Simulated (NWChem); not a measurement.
```csv
,SMILES,formula,geometry optimised at
A,C=C=CBr,C3H3Br,PBE-D3(BJ)/def2-SVP
B,FC(F)[SiH2][SiH3],CH6F2Si2,B3LYP/6-31G* (spherical d)
C,C=CC#C[SiH3],C4H6Si,PBE0/def2-SVP
D,F[C@H]([SiH3])CCl,C2H6ClFSi,PBE0/def2-SVP
```

Problem. Rank by dipole moment, lowest first, as NWChem gives it at B3LYP/6-31G*. Flexible species stand in one conformer each, which need not be the lowest.

Solution. C (1.13 D), B (1.53 D), A (1.80 D), D (2.54 D)
